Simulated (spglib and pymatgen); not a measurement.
A powder of ZrGaRh is hexagonal.

Simulated powder pattern, Cu Kα1, λ = 1.54056 Å (kinematic, ideal powder, no thermal factors, no anomalous dispersion; the 18 strongest lines at most, above 1 %, up to 2θ = 90°):

```tsv
2θ (°)	I/Imax (%)
24.47	12
30.42	13
36.63	100
37.78	34
39.42	89
43.07	78
46.95	39
52.36	11
55.31	21
57.80	8.9
59.80	6.5
68.21	6.2
68.93	11
71.14	38
72.56	32
79.64	6.2
80.70	6.7
81.74	15
```

### Question
What lattice and cell parameters give these lines?

### Answer
Centring P, a = b = 7.2689 Å, c = 3.3192 Å, α = β = 90.00°, γ = 120.00°. Lines: 24.47° (1 1 -2 0), 30.42° (1 0 -1 1), 36.63° (1 1 -2 1), 37.78° (2 1 -3 0), 39.42° (2 0 -2 1), 43.07° (3 0 -3 0), 46.95° (2 1 -3 1), 52.36° (3 1 -4 0), 55.31° (0002), 57.80° (2 2 -4 1), 59.80° (3 1 -4 1), 68.21° (4 1 -5 0), 68.93° (2 1 -3 2), 71.14° (3 2 -5 1), 72.56° (3 0 -3 2), 79.64° (3 1 -4 2), 80.70° (4 2 -6 0), 81.74° (5 0 -5 1). The structure behind the pattern has space group P-62m (No. 189); the lines alone need not fix it.

Coordinates from mp-1078756 of the Materials Project (computed, not measured). By spglib and pymatgen, symprec 0.01 Å.
